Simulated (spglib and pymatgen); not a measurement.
Simulated powder pattern, Cu Kα, λ = 1.54184 Å (kinematic, ideal powder, no thermal factors, no anomalous dispersion; the 14 strongest lines at most, above 1 %, up to 2θ = 90°):

```
2θ (°)  I/Imax (%)
------  ----------
14.08           12
26.11          100
28.38           14
30.42           37
31.82           50
33.67           29
44.14           13
45.62           12
46.95           21
49.31           26
51.55           31
57.50           15
65.22           14
83.63          8.9
```

Problem. To which candidate does the pattern belong?
A) PbS, R3m, hexagonal axes (No. 160), a = b = 4.2253 Å, c = 10.3558 Å, α = β = 90.00°, γ = 120.00°
B) PbSe, Fmm2 (No. 42), a = 6.2363 Å, b = 24.0016 Å, c = 6.2509 Å, α = β = γ = 90.00°
C) Pb3O4, P4₂/mbc (No. 135), a = b = 8.8940 Å, c = 6.6460 Å, α = β = γ = 90.00°
D) Pb2O3, P2₁/c (No. 14), a = 7.6007 Å, b = 5.6810 Å, c = 7.8506 Å, α = γ = 90.00°, β = 112.93°

Solution. C, Pb3O4, P4₂/mbc (No. 135), a = b = 8.8940 Å, c = 6.6460 Å, α = β = γ = 90.00°

Other candidates: PbS, DFT-relaxed, Materials Project mp-1057015; Pb2O3, DFT-relaxed, Materials Project mp-20078; PbSe, DFT-relaxed, Materials Project mp-22009.

Structure: Materials Project mp-22633, relaxed with DFT. Worked out with spglib and pymatgen to 0.01 Å.
